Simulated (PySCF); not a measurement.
Gas-phase reaction: CH3SH + 2 CS2 → 3 CS + 2 H2S

Computed with PySCF and rigid-rotor harmonic-oscillator thermochemistry at 1 bar. † marks an energy on the PBE0/def2-TZVP geometry and frequencies; other levels use their own. MP2 and CCSD(T) freeze the core. 6-31G* has spherical d functions here. All species are closed-shell singlets. B3LYP is the form with VWN-RPA correlation. MP2 isn't extrapolated to the basis-set limit; its ΔH°(298 K) is 644.7 kJ in def2-SVP and 661.2 kJ in def2-TZVPP. CCSD(T) isn't extrapolated to the basis-set limit; its ΔH°(298 K) is 563.9 kJ in def2-SVP and 574.1 kJ in def2-TZVPP. The harmonic model lacks anharmonicity and excited electronic states, which grow with temperature; levels with a mode under 35 cm⁻¹ are left out. Internal rotation in CH3SH is treated as a harmonic vibration of one conformer, which makes the entropy rough. Warning, large T1 diagnostic: CS, CS2 (CCSD(T)/def2-SVP†).

| level | ΔE electronic, kJ | ΔH°(298 K), kJ | ΔS°(298 K), J/K | ΔG°(1600 K), kJ |
|---|---|---|---|---|
| B3LYP/6-31G* | 734 | 691 | 315 | 192 |
| BLYP/def2-TZVP† | 672 | 630 | 315 | 131 |
| CCSD(T)/def2-SVP† | 606 | 564 | 315 | 64 |
| HF/6-31G* | 582 | 539 | 317 | 34 |
| M06-2X/def2-TZVP† | 687 | 646 | 315 | 146 |
| MP2/def2-SVP† | 686 | 645 | 315 | 145 |
| MP2/def2-TZVPP† | 703 | 661 | 315 | 162 |
| PBE0/def2-QZVP† | 742 | 700 | 315 | 201 |
| r2SCAN/def2-TZVP† | 759 | 717 | 315 | 218 |
| LDA/def2-TZVP† | 866 | 824 | 315 | 325 |
| ωB97M-V/def2-TZVP† | 646 | 604 | 315 | 105 |
ΔH° is lowest at HF/6-31G* and highest at LDA/def2-TZVP†. No reference value is set beside these.
